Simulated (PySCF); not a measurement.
Level of theory: TPSSh-D3(BJ)/def2-TZVP // BP86-D3(BJ)/def2-SVP (PySCF 2.14.0). Isolated molecules, 0 K electronic values unless said otherwise. One relaxed conformer stands for a flexible species; it need not be the lowest. 

Reference species: [Nb(Cl)(OH)4] (neutral, multiplicity 1).

```json
{
  "mean_distance_from_the_central_atom_to_its_bonded_neighbours": "2.012 Å",
  "charge on the central atom (Mulliken)": "1.81 e"
}
```

Changed species: [Nb(OH)5] (5 of 5 Cl replaced by OH; the reference has 4 of 5 Cl replaced by OH).

### Question
Give the shifts of the mean distance from the central atom to its bonded neighbours and charge on the central atom (Mulliken).

### Answer
the mean distance from the central atom to its bonded neighbours decreases by 0.083 Å, to 1.929 Å; the charge on the central atom (Mulliken) rises by 0.11 e, to 1.92 e.
